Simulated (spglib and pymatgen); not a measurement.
Simulated powder pattern, Cu Kα1, λ = 1.54056 Å (kinematic, ideal powder, no thermal factors, no anomalous dispersion; the 14 strongest lines at most, above 1 %, up to 2θ = 90°):

| 2θ (°) | I/Imax (%) |
|---|---|
| 13.31 | 52 |
| 17.99 | 22 |
| 19.42 | 21 |
| 23.98 | 100 |
| 24.59 | 49 |
| 24.90 | 28 |
| 24.96 | 85 |
| 30.13 | 45 |
| 30.89 | 45 |
| 32.64 | 40 |
| 33.66 | 20 |
| 35.00 | 21 |
| 37.01 | 35 |
| 40.85 | 24 |

Q: To which candidate does the pattern belong?
A) Er2CoTe2(SO7)2, P-1 (No. 2), a = 5.2730 Å, b = 7.8734 Å, c = 8.1542 Å, α = 64.15°, β = 73.15°, γ = 85.55°
B) Sm2CoTe2(SO7)2, P-1 (No. 2), a = 5.3717 Å, b = 8.0247 Å, c = 8.2977 Å, α = 64.34°, β = 72.91°, γ = 86.20°
C) Dy2CoTe2(SO7)2, P-1 (No. 2), a = 5.3012 Å, b = 7.9186 Å, c = 8.2005 Å, α = 64.24°, β = 73.07°, γ = 85.71°
D) Yb2CoTe2(SO7)2, P-1 (No. 2), a = 5.3386 Å, b = 7.9299 Å, c = 8.2335 Å, α = 112.61°, β = 108.63°, γ = 94.35°

A: D, Yb2CoTe2(SO7)2, P-1 (No. 2), a = 5.3386 Å, b = 7.9299 Å, c = 8.2335 Å, α = 112.61°, β = 108.63°, γ = 94.35°

Other candidates: Er2CoTe2(SO7)2, DFT-relaxed, Materials Project mp-1190196; Sm2CoTe2(SO7)2, DFT-relaxed, Materials Project mp-1190452; Dy2CoTe2(SO7)2, DFT-relaxed, Materials Project mp-1190177.

Coordinates from mp-1190633 of the Materials Project (computed, not measured). Analysis: spglib and pymatgen, 0.01 Å.
